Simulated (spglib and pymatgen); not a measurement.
NaHf2VF11 in C2/m

Space group C2/m (No. 12); a = 9.2492 Å, b = 6.8604 Å, c = 7.8175 Å, α = 90.00°, β = 115.85°, γ = 90.00°

```csv
atom,site,symmetry,x,y,z
Na,2a,2/m,0.0000,0.0000,0.0000
Hf,4i,m,0.0037,0.5000,0.2342
V,2c,2/m,0.5000,0.5000,0.5000
F,8j,1,0.0126,0.2109,0.3067
F,2d,2/m,0.0000,0.5000,0.5000
F,4g,2,0.0000,0.3324,0.0000
F,4i,m,0.2542,0.0000,0.6485
F,4i,m,0.2687,0.0000,0.1117
```

### Question
Do the factor-group analysis of the Γ-point phonons.

### Answer
Point group 2/m, 15 atoms in the primitive cell, 45 modes. Γ = 10Ag + 8Bg + 10Au + 17Bu. Acoustic: Au + 2Bu. IR active: 9Au + 15Bu. Raman active: 10Ag + 8Bg. Silent: none. (Labels as in phonopy's character tables, standard setting.)

### Question
Can this crystal be polar, piezoelectric or chiral, and how many independent tensor components has it?

### Answer
| Quantity | Result |
|---|---|
| Point group | 2/m |
| Centre of inversion | yes |
| Chiral (Sohncke) group | no |
| Spontaneous polarisation | forbidden |
| Dielectric tensor | 4 independent; non-zero ε11, ε22, ε33, ε13 |
| Piezoelectric tensor | all zero |
| Elastic tensor | 13 independent; non-zero C11, C12, C13, C15, C22, C23, C25, C33, C35, C44, C46, C55, C66 |

(Cartesian frame: b along y, a along x; Voigt indices.)

Structure: Materials Project mp-554121, relaxed with DFT. By spglib and pymatgen, symprec 0.01 Å.
